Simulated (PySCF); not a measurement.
Gas-phase reaction: 2 Ge2H6 + 2 GeF3 ⇌ 3 GeH2F2 + 3 GeH2

Energies from PySCF, thermal terms from the rigid-rotor harmonic-oscillator model, ideal gas at 1 bar. † marks an energy on the PBE0/def2-TZVP geometry and frequencies; other levels use their own. CCSD(T) freezes the core. Open shells (unrestricted): GeF3 (multiplicity 2); the rest are closed-shell singlets. Ge: all electrons, no relativistic terms. GeF3, GeH2F2, GeH2: computed as isolated molecules; such fragments, hydroxides, amides, oligomers or adducts are transient or little studied in the gas. CCSD(T) isn't extrapolated to the basis-set limit.

| level | ΔH°(298 K), kJ |
|---|---|
| CCSD(T)/def2-TZVPP† | … |
| PBE/def2-TZVP† | … |
| PBE0/def2-QZVP† | 306 |
| PBE0/def2-SVP† | 304 |
| PBE0/def2-TZVP | 308 |

**Question.** Some entries are withheld; supply them.

**Answer.** 
- CCSD(T)/def2-TZVPP†, ΔH°(298 K), kJ: 278
- PBE/def2-TZVP†, ΔH°(298 K), kJ: 305
